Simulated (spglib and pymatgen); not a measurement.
Simulated powder pattern, Cu Kα1, λ = 1.54056 Å (kinematic, ideal powder, no thermal factors, no anomalous dispersion; the 14 strongest lines at most, above 1 %, up to 2θ = 90°):

```tsv
2θ (°)	I/Imax (%)
24.22	52
33.33	100
35.67	83
40.97	28
49.61	41
54.33	75
62.59	33
64.08	39
72.51	15
75.55	8.5
78.00	4.7
83.51	8.0
85.12	9.4
88.84	15
```

Q: Pick the candidate that matches the pattern.
(A) V2CrTe4, C2/m (No. 12), a = 14.1254 Å, b = 3.9467 Å, c = 6.8270 Å, α = γ = 90.00°, β = 116.51°
(B) VCrO3, R3c, hexagonal axes (No. 161), a = b = 5.0300 Å, c = 13.6500 Å, α = β = 90.00°, γ = 120.00°
(C) VO2F, Cc (No. 9), a = 8.8574 Å, b = 4.9727 Å, c = 5.1725 Å, α = γ = 90.00°, β = 122.95°
(D) LiV3O4, I4/mmm (No. 139), a = b = 4.1848 Å, c = 8.4229 Å, α = β = γ = 90.00°

A: B, VCrO3, R3c, hexagonal axes (No. 161), a = b = 5.0300 Å, c = 13.6500 Å, α = β = 90.00°, γ = 120.00°

Other candidates: LiV3O4, DFT-relaxed, Materials Project mp-1222538; VO2F, DFT-relaxed, Materials Project mp-753203; V2CrTe4, DFT-relaxed, Materials Project mp-1025278.

Structure: Materials Project mp-1216392, relaxed with DFT. (spglib and pymatgen; tolerance 0.01 Å.)
